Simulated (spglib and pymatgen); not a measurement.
```cif
data_B4Ga2Rh10Sc4
_chemical_formula_sum 'Sc4 Ga2 B4 Rh10'
_space_group_name_H-M_alt 'P4/mbm'
_space_group_IT_number 127
_space_group_name_Hall '-P 4 2ab'
_cell_length_a 9.34748
_cell_length_b 9.34748
_cell_length_c 3.08166
_cell_angle_alpha 90.000
_cell_angle_beta 90.000
_cell_angle_gamma 90.000
loop_
_atom_site_label
_atom_site_type_symbol
_atom_site_symmetry_multiplicity
_atom_site_Wyckoff_symbol
_atom_site_fract_x
_atom_site_fract_y
_atom_site_fract_z
_atom_site_occupancy
Sc1 Sc 4 g 0.32515 0.17485 0.00000 1
Ga1 Ga 2 a 0.00000 0.00000 0.00000 1
B1 B 4 g 0.12466 0.37534 0.00000 1
Rh1 Rh 8 j 0.07097 0.21657 0.50000 1
Rh2 Rh 2 c 0.00000 0.50000 0.50000 1
```

Question: Which lines does a powder of this crystal give with Cu Kα radiation (λ = 1.54184 Å)?

Answer: Simulated powder pattern, Cu Kα, λ = 1.54184 Å (kinematic, ideal powder, no thermal factors, no anomalous dispersion; the 30 strongest lines at most, above 1 %, up to 2θ = 90°):

| 2θ (°) | d (Å) | I/Imax (%) | hkl |
|---|---|---|---|
| 18.99 | 4.674 | 7.8 | (200) |
| 21.25 | 4.180 | 15 | (210) |
| 28.97 | 3.082 | 41 | (001) |
| 30.24 | 2.956 | 9.0 | (310) |
| 34.60 | 2.593 | 31 | (320) |
| 36.21 | 2.481 | 46 | (211) |
| 38.52 | 2.337 | 17 | (400) |
| 39.76 | 2.267 | 66 | (410) |
| 40.00 | 2.254 | 32 | (221) |
| 40.96 | 2.203 | 8.6 | (330) |
| 42.37 | 2.133 | 100 | (311) |
| 43.29 | 2.090 | 46 | (420) |
| 45.73 | 1.984 | 42 | (321) |
| 48.92 | 1.862 | 8.6 | (401) |
| 49.94 | 1.826 | 22 | (411) |
| 50.95 | 1.792 | 5.6 | (331) |
| 52.93 | 1.730 | 9.9 | (421) |
| 60.04 | 1.541 | 19 | (002) |
| 62.88 | 1.478 | 9.5 | (620) |
| 67.18 | 1.393 | 8.6 | (630) |
| 67.35 | 1.390 | 10.0 | (601) |
| 70.69 | 1.333 | 8.4 | (621) |
| 71.19 | 1.325 | 7.2 | (322) |
| 71.35 | 1.322 | 11 | (710)+(550) |
| 71.51 | 1.319 | 15 | (541) |
| 74.45 | 1.274 | 19 | (412) |
| 74.77 | 1.270 | 12 | (631) |
| 76.86 | 1.240 | 16 | (422) |
| 78.78 | 1.215 | 31 | (711)+(551) |
| 85.70 | 1.134 | 8.2 | (820) |

The structure is the DFT-relaxed one (GGA, GGA+U or r2SCAN) of Materials Project entry mp-542024. Worked out with spglib and pymatgen to 0.01 Å.
